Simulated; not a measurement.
Worked example: self-consistent single point of LaBr3 (P6_3/m, 8 atoms in the cell) in the unnamed code.

Level of theory: PBE0, default PAW files made with PBE (plane waves; the unnamed code).

```xyz
8
Lattice="7.9597 0.0000 0.0000 -3.9799 6.8933 0.0000 0.0000 0.0000 4.4576" Properties=species:S:1:pos:R:3 pbc="T T T"
La     3.9799     2.2978     3.3432
La     0.0000     4.5956     1.1144
Br     2.0962     4.8267     3.3432
Br     1.8837     2.0666     1.1144
Br     4.8278     4.2287     1.1144
Br    -0.8479     2.6646     3.3432
Br    -1.2483     6.2953     3.3432
Br     5.2281     0.5980     1.1144
```

Reference input (self-consistent single point, DFT, HSE06, plane waves, default PAW files made with PBE): basis.ecutwfc = 420 eV; kpoints.mp_grid.grid = 2 2 3; hamiltonian.xc = hse06; hamiltonian.pseudopotentials = {kind: paw} (the program's default PAW files); scf.occupations.method = gaussian; scf.occupations.width = 0.01 eV. This run's input differs from it in these lines:

Input for the unnamed code:
```diff
@@ -20,3 +20,3 @@
 hamiltonian:
-  xc: hse06
+  xc: pbe0
   pseudopotentials:
```

Output (repeated stretches shortened):

```
   [... inner SCF lines left out ...]
SCF 1 stopped early in 4 iterations: F = -29215.334003 eV  dr2 = 1.21e-4
Functional: x = 0.75 pbe(κ = 0.804, μ = 0.2195149727645171) + 0.25 exact, c = pbe(β = 0.06672455060314922)
Exchange kernel: α = 0.2500, full range, Wigner–Seitz truncation, v(0) = 7053.7642 eV·Å³, q-mesh 2×2×3, nearest image of the exchange supercell L = 13.37 Å, …
SCF 2 stopped early in 7 iterations: F = -29233.936082 eV  dr2 = 6.03e-6
hybrid outer 1: dexx = +6.125e-2 eV, tail = 1.63e-4 eV
   [... lines left out ...]
hybrid outer 2: dexx = +4.137e-6 eV, tail = 8.52e-8 eV, Δε = 1.93e-3 eV (about 4.77e-5 eV left of the loop's levels), ΔF = 8.34e-3 eV/Å (tail 9.77e-4)
Exchange kernel: α = 0.2500, full range, Wigner–Seitz truncation, v(0) = 7053.7642 eV·Å³, q-mesh 2×2×3, nearest image of the exchange supercell L = 13.37 Å, …
SCF 4 converged in 2 iterations: F = -29233.936957 eV  dr2 = 3.73e-10
hybrid outer 3: dexx = +1.664e-9 eV, tail = 8.94e-10 eV, Δε = 1.42e-5 eV (about 1.68e-6 eV left of the loop's levels), ΔF = 9.78e-5 eV/Å (tail 6.67e-5)
hybrid SCF converged: 3 outer / 14 inner (+4 warm-up), last move |dexx| = 1.66e-9 eV, tail = 8.94e-10 eV
Stability not checked (fock_operator)
Free energy (F): -29233.936957 eV
Frozen-core exchange: fock
Internal energy: -29233.936957 eV  (E = F + TS)
E sigma→0 (E₀):  -29233.936957 eV
Fermi energy:    6.326453 eV
--- Forces (eV/Å), atoms counted from 1 ---
  atom   1  La     0.00000000    -0.00000000     0.00000000
  atom   2  La     0.00000000     0.00000000     0.00000000
  atom   3  Br     0.05264903     0.04270852     0.00000000
  atom   4  Br    -0.05264903    -0.04270852     0.00000000
   [... lines left out ...]
  atom   8  Br     0.06331118    -0.02424114     0.00000000
--- Stress (GPa, compression-positive) ---
        1.424314       0.000000       0.000000
       -0.000000       1.424314       0.000000
        0.000000       0.000000       1.680024
  P = ⅓ Tr σ = 1.5096 GPa (15.096 kbar)
  The stress holds the Pulay correction. Without it, at fixed plane waves, as pw.x and ABINIT print it: P = 1.4570 GPa
```

The run converged, with 18 iterations in all over 4 SCF loops. Against the reference run the pressure stays at 1.51 GPa, the largest force goes from 0.063 to 0.068 eV/Å and the gap on the mesh goes from 4.631 to 5.359 eV.

The starting cell comes from a database of computed structures (which also holds hypothetical and non-ambient phases and stackings), without a prior relaxation at this level. Its lattice was rescaled by a random factor within 2.5 % of one. The unnamed code's pressure includes its estimate of the finite-basis (Pulay) stress.

Cost on one core of a shared machine: roughly 3 min.
